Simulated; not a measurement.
Gas-phase reaction (SMILES): CCC[C@H](C)O -> CCC[C@H](C)[O] + H atom; the H-O bond at the site shown breaks (other sites are not compared here).

Geometries: B3LYP-D3(BJ)/def2-TZVP minima from the program, one conformer each, not searched for the lowest. Valence correlation only, unless marked. UHF or UKS for open shells. Spin-orbit coupling is left out. No relativistic terms. CBS marks a two-point X^-3 extrapolation of the correlation energy; Hartree-Fock from the larger set. The bracket is a focal-point correction in the basis named. Thermal terms are rigid-rotor harmonic-oscillator values from B3LYP-D3(BJ) frequencies at 298.15 K and 1 atm. 1 Eh = 627.5095 kcal/mol. Atoms have translation alone.

| species | E, RI-MP2/CBS(cc-pVTZ,cc-pVQZ)+[CCSD(T)-MP2]/cc-pVTZ (Eh) | E, r2SCAN-D4/def2-TZVPD (unnamed code + dftd4) (Eh) | H - E (Eh) |
|---|---|---|---|
| CCC[C@H](C)O | -272.66632 | -272.92670 | 0.17355 |
| CCC[C@H](C)[O] | -271.98349 | -272.25818 | 0.15913 |
| H atom | -0.49995 | -0.49993 | 0.00236 |

### Question
Work out ΔE and ΔH at 298.15 K at the first level, then ΔH at the second.

### Answer

1. ΔE = [(-271.98349) + (-0.49995)] - [(-272.66632)] = 0.18288 Eh = 114.8 kcal/mol at RI-MP2/CBS(cc-pVTZ,cc-pVQZ)+[CCSD(T)-MP2]/cc-pVTZ.
2. The terms H - E add up to -0.01206 Eh, so ΔH = (0.18288 + (-0.01206))×627.5095 = 107.2 kcal/mol.
3. At r2SCAN-D4/def2-TZVPD the same steps give ΔE = 105.8 and ΔH = 98.2 kcal/mol, a shift of -9.0 from the first level.
4. These values are not checked against measurement here, since the tables used lack a sound gas-phase enthalpy of formation for at least one species.
